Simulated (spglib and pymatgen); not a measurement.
```cif
data_Nb6S12Sn2
_chemical_formula_sum 'Nb6 Sn2 S12'
_space_group_name_H-M_alt 'P6322'
_space_group_IT_number 182
_space_group_name_Hall 'P 6c 2c'
_cell_length_a 5.85017
_cell_length_b 5.85017
_cell_length_c 14.45336
_cell_angle_alpha 90.000
_cell_angle_beta 90.000
_cell_angle_gamma 120.000
loop_
_atom_site_label
_atom_site_type_symbol
_atom_site_symmetry_multiplicity
_atom_site_Wyckoff_symbol
_atom_site_fract_x
_atom_site_fract_y
_atom_site_fract_z
_atom_site_occupancy
Nb1 Nb 4 f 0.66667 0.33333 0.00107 1
Nb2 Nb 2 a 0.00000 0.00000 0.00000 1
Sn1 Sn 2 c 0.33333 0.66667 0.25000 1
S1 S 12 i 0.33272 0.00027 0.39225 1
```

Decompose the zone-centre vibrations into irreducible representations and say which are IR or Raman active.

Point group 622, 20 atoms in the primitive cell, 60 modes. Γ = 4A1 + 6A2 + 5B1 + 5B2 + 10E1 + 10E2. Acoustic: A2 + E1. IR active: 5A2 + 9E1. Raman active: 4A1 + 9E1 + 10E2. Silent: 5B1 + 5B2. (Labels as in phonopy's character tables, standard setting.)

Coordinates from mp-557640 of the Materials Project (computed, not measured). (spglib and pymatgen; tolerance 0.01 Å.)
